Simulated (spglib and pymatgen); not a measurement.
Simulated powder pattern, Cu Kα1, λ = 1.54056 Å (kinematic, ideal powder, no thermal factors, no anomalous dispersion; the 14 strongest lines at most, above 1 %, up to 2θ = 90°):

| 2θ (°) | I/Imax (%) |
|---|---|
| 11.12 | 31 |
| 22.34 | 41 |
| 28.69 | 100 |
| 30.85 | 39 |
| 33.79 | 28 |
| 34.78 | 33 |
| 36.66 | 80 |
| 41.02 | 56 |
| 44.90 | 31 |
| 47.20 | 23 |
| 54.16 | 29 |
| 59.40 | 18 |
| 67.28 | 18 |
| 71.87 | 21 |

### Question
To which candidate does the pattern belong?
A) TbMgSn, I4/mmm (No. 139), a = b = 4.3970 Å, c = 15.9032 Å, α = β = γ = 90.00°
B) TbSnAu, P6₃mc (No. 186), a = b = 4.6763 Å, c = 7.4836 Å, α = β = 90.00°, γ = 120.00°
C) Tb2Ni2Sn, Immm (No. 71), a = 4.2541 Å, b = 5.6255 Å, c = 8.3016 Å, α = β = γ = 90.00°
D) TbMgNi, Cmcm (No. 63), a = 3.6242 Å, b = 17.7291 Å, c = 3.9468 Å, α = β = γ = 90.00°

### Answer
A, TbMgSn, I4/mmm (No. 139), a = b = 4.3970 Å, c = 15.9032 Å, α = β = γ = 90.00°

Other candidates: TbSnAu, DFT-relaxed, Materials Project mp-31413; Tb2Ni2Sn, DFT-relaxed, Materials Project mp-1068217; TbMgNi, DFT-relaxed, Materials Project mp-1077298.

The structure is the DFT-relaxed one (GGA, GGA+U or r2SCAN) of Materials Project entry mp-1071468. Worked out with spglib and pymatgen to 0.01 Å.
